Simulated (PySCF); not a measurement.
Input for PySCF: R-M06-2X/6-31G* on C2H6O2 (SMILES OCCO), a point of a torsion scan.

```python
from pyscf import gto, scf, dft, mp
from pyscf.data.elements import chemcore

mol = gto.M(
    atom='''
    O     1.46013414   -0.30416301    0.63579064
    C     0.59197749    0.63405496    0.04739650
    C    -0.76014007    0.01391201   -0.36422179
    O    -1.85372102    0.85621508   -0.10535276
    H     1.70363203   -0.96560490   -0.02083958
    H     0.41680297    1.38636978    0.82266294
    H     1.06875661    1.13144943   -0.80606295
    H    -0.79236322   -0.18726134   -1.43720353
    H    -0.87405297   -0.93918420    0.17520499
    H    -1.89267492    1.03461922    0.84116328
    ''',
    basis='6-31g*',
    cart=True,
    charge=0, spin=0, verbose=3, max_memory=1800)
mf = dft.RKS(mol, xc='m062x')
mf.conv_tol = 1e-8
mf.max_cycle = 100
mf.kernel()
if not mf.converged:
    mf = mf.newton().run(mf.mo_coeff, mf.mo_occ)
```

The log:

```
converged SCF energy = -230.127792972737
```

Self-consistency was reached.

Cost: roughly 5 core-seconds.
